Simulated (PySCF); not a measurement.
Gas-phase reaction: 3 H2SiNH ⇌ N2 + trisilylamine

Energies from PySCF, thermal terms from the rigid-rotor harmonic-oscillator model, ideal gas at 1 bar. † marks an energy on the PBE0/def2-TZVP geometry and frequencies; other levels use their own. MP2 freezes the core. All species are closed-shell singlets. H2SiNH: computed as isolated molecules; such fragments, hydroxides, amides, oligomers or adducts are transient or little studied in the gas. MP2 isn't extrapolated to the basis-set limit; its ΔH°(298 K) is -634.5 kJ in def2-SVP and -583.9 kJ in def2-TZVPP. The harmonic model lacks anharmonicity and excited electronic states, which grow with temperature; levels with a mode under 35 cm⁻¹ are left out. Internal rotation in trisilylamine is treated as a harmonic vibration of one conformer, which makes the entropy rough.

```csv
level,"ΔE electronic, kJ","ΔH°(298 K), kJ","ΔS°(298 K), J/K","ΔG°(1600 K), kJ"
HF/def2-TZVP†,-699,-701,-179,-432
MP2/def2-TZVPP†,-581,-584,-179,-314
PBE0/def2-SVP†,-592,-595,-179,-325
PBE0/def2-TZVP,-565,-568,-179,-298
r2SCAN/def2-TZVP†,-555,-558,-179,-288
```
ΔH° is lowest at HF/def2-TZVP† and highest at r2SCAN/def2-TZVP†. No reference value is set beside these.
